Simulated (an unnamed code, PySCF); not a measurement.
Spin states of F2Mo (SMILES [F][Mo][F]), each relaxed with B3LYP-D3(BJ)/def2-TZVP.
State 1 (charge 0, multiplicity 5):
```xyz
3

Mo     0.37010     0.23768     0.15498
F     -0.41404     1.19488    -1.26291
F      0.01077    -1.38508     1.03762
```
State 2 (charge 0, multiplicity 3):
```xyz
3

Mo     0.1676     0.1199     0.0601
F     -0.3236     1.3136    -1.2697
F      0.1229    -1.3860     1.1393
```

Singlets are restricted, other states unrestricted; no spin–orbit coupling, no relativity up to Kr; see below for the cores. The largest T1 diagnostic is 0.026.

The values were computed with the unnamed code (Gaussian basis) for Hartree–Fock, density functionals and correlated methods; PySCF for the dispersion terms. Values without a source in brackets are computed. In def2 rows elements past Kr take small-core potentials, without spin–orbit coupling.

Q: Predict the energy of the multiplicity-3 state less that of the multiplicity-5 state from BLYP/def2-TZVPP.

A: 10.7 kcal/mol

Doubts at one or more of the structures used: a spin-contaminated determinant (BLYP/def2-TZVPP).

The unnamed code is a program for electronic structure.
